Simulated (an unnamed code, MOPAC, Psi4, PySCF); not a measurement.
Reaction (SMILES): CCC(=O)O -> [CH3] (CH3) + [CH2]C(=O)O (the C-C bond breaks)

Wanted: bond dissociation energy (enthalpy at 298 K), in kcal/mol. Set-up: PM7 with its own dispersion and hydrogen-bond terms; valence correlation only; 6-31G* and kin with 6d, 5d where marked; no spin-orbit coupling; non-relativistic; LANL2DZ all-electron up to Ne; open shells spin-unrestricted; dispersion terms only where a functional's name holds one; 6-311+G** with 5d. CBS(X,Y): correlation extrapolated as X^-3; Hartree-Fock from the larger set. The bracket is a focal-point correction in the basis named. First-principles rows: single points at B3LYP-D3(BJ) geometries (unnamed code), with unscaled harmonic terms from B3LYP/6-31G* (unnamed code) at its own minima. Semi-empirical rows: MOPAC heats of formation at their own minima for 298 K. A UHF reference is markedly spin-contaminated in at least one set, which strains HF and MP2.

Coupled cluster (unnamed code) is a level with limits of its own, used here on species with T1 under 0.025 (0.045 for open shells) and stable references: RI-MP2/CBS(cc-pVTZ,cc-pVQZ)+[CCSD(T)-MP2]/cc-pVTZ.

Value to compare with, RI-MP2/CBS(cc-pVTZ,cc-pVQZ)+[CCSD(T)-MP2]/cc-pVTZ (unnamed code): 87.4 kcal/mol.

```json
[
 {"level": "PM7", "program": "MOPAC", "bond dissociation energy (enthalpy at 298 K) (kcal/mol)": "72.0", "difference": "-15.4"},
 {"level": "HF/3-21G", "program": "unnamed code", "bond dissociation energy (enthalpy at 298 K) (kcal/mol)": "57.5", "difference": "-29.9"},
 {"level": "HF/LANL2DZ", "program": "unnamed code", "bond dissociation energy (enthalpy at 298 K) (kcal/mol)": "51.6", "difference": "-35.8"},
 {"level": "PBE/6-31G*", "program": "unnamed code", "bond dissociation energy (enthalpy at 298 K) (kcal/mol)": "87.3", "difference": "-0.1"},
 {"level": "PBE/def2-SVP", "program": "unnamed code", "bond dissociation energy (enthalpy at 298 K) (kcal/mol)": "87.7", "difference": "0.3"},
 {"level": "BP86/def2-SVP", "program": "PySCF", "bond dissociation energy (enthalpy at 298 K) (kcal/mol)": "85.0", "difference": "-2.4"},
 {"level": "B3LYP/6-31G*", "program": "unnamed code", "bond dissociation energy (enthalpy at 298 K) (kcal/mol)": "82.5", "difference": "-4.9"},
 {"level": "B3LYP/6-311+G**", "program": "unnamed code", "bond dissociation energy (enthalpy at 298 K) (kcal/mol)": "78.6", "difference": "-8.8"},
 {"level": "PBE0/6-31G*", "program": "unnamed code", "bond dissociation energy (enthalpy at 298 K) (kcal/mol)": "86.7", "difference": "-0.7"},
 {"level": "wB97X-D/6-311+G**", "program": "Psi4", "bond dissociation energy (enthalpy at 298 K) (kcal/mol)": "85.7", "difference": "-1.7"},
 {"level": "MP2/LANL2DZ", "program": "unnamed code", "bond dissociation energy (enthalpy at 298 K) (kcal/mol)": "80.5", "difference": "-6.9"},
 {"level": "MP2/6-31G*", "program": "unnamed code", "bond dissociation energy (enthalpy at 298 K) (kcal/mol)": "90.9", "difference": "3.5"},
 {"level": "B3PW91/6-31G* (5d)", "program": "PySCF", "bond dissociation energy (enthalpy at 298 K) (kcal/mol)": "84.0", "difference": "-3.4"},
 {"level": "M06-2X/def2-TZVPD", "program": "PySCF", "bond dissociation energy (enthalpy at 298 K) (kcal/mol)": "86.8", "difference": "-0.6"},
 {"level": "B2PLYP-D3(BJ)/def2-TZVPD", "program": "unnamed code + dftd3", "bond dissociation energy (enthalpy at 298 K) (kcal/mol)": "83.5", "difference": "-3.9"}
]
```

Among the 13 habitual levels, HF/LANL2DZ lies farthest from RI-MP2/CBS(cc-pVTZ,cc-pVQZ)+[CCSD(T)-MP2]/cc-pVTZ (unnamed code) (-35.8 kcal/mol); 2 of 13 lie above it, and their mean absolute difference is 8.8 kcal/mol, the median 3.5. One case shows no general order.

The levels are drawn from those run, B3LYP/6-31G* more often than the rest, none by its result; left out are runs that failed, that the program found above a lower state of the same kind, or whose <S^2> lies over 0.5 above the pure value.
